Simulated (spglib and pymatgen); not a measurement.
## Ge(PbS2)2: a form to analyse

An unreduced description of a crystal follows.

```
CELL_PARAMETERS angstrom
     -3.19694     5.88258     4.46387
     11.31245    -1.35727    -4.61525
      7.11620     5.95739   -10.91468
ATOMIC_POSITIONS crystal
  Ge 0.45175 0.87452 0.40535
  Ge 0.83153 0.25430 0.90535
  Ge 0.03033 0.88644 0.89343
  Ge 0.41011 0.26622 0.39343
  Pb 0.63429 0.36981 0.05066
  Pb 0.55820 0.73693 0.06023
  Pb 0.12899 0.67235 0.24812
  Pb 0.22757 0.77093 0.74812
  Pb 0.73287 0.46839 0.55066
  Pb 0.90340 0.08213 0.56023
  Pb 0.95846 0.05861 0.23855
  Pb 0.30366 0.40381 0.73855
  S  0.43175 0.49153 0.34223
  S  0.78787 0.17585 0.27201
  S  0.15811 0.37721 0.95655
  S  0.59441 0.95581 0.10306
  S  0.70375 0.76353 0.84223
  S  0.44567 0.36315 0.19572
  S  0.03019 0.92109 0.02677
  S  0.43011 0.64921 0.45655
  S  0.83167 0.21965 0.77201
  S  0.68242 0.26903 0.49694
  S  0.77186 0.46413 0.80184
  S  0.26745 0.18493 0.69572
  S  0.07399 0.96489 0.52677
  S  0.41619 0.77759 0.60306
  S  0.09000 0.67661 0.99694
  S  0.17944 0.87171 0.30184
```

Problem. What is the symmetry of this crystal? Give space group, standard cell and sites.

Solution. Monoclinic, point group 2/m, Pearson symbol mP28; the primitive cell holds 28 atoms. Sites, in one of the equivalent choices of origin:

Space group P2₁/c (No. 14); a = 8.0468 Å, b = 9.2932 Å, c = 10.9040 Å, α = γ = 90.00°, β = 114.53°

```tsv
atom	site	symmetry	x	y	z
Ge	4e	1	0.7167	0.1899	0.0060
Pb	4e	1	0.4039	0.4507	0.1513
Pb	4e	1	0.0393	0.3274	0.3392
S	4e	1	0.4472	0.2038	0.4024
S	4e	1	0.7780	0.0891	0.2037
S	4e	1	0.2485	0.9781	0.1274
S	4e	1	0.9203	0.3640	0.0572
```

The structure is the DFT-relaxed one (GGA, GGA+U or r2SCAN) of Materials Project entry mp-560370. Worked out with spglib and pymatgen to 0.01 Å.
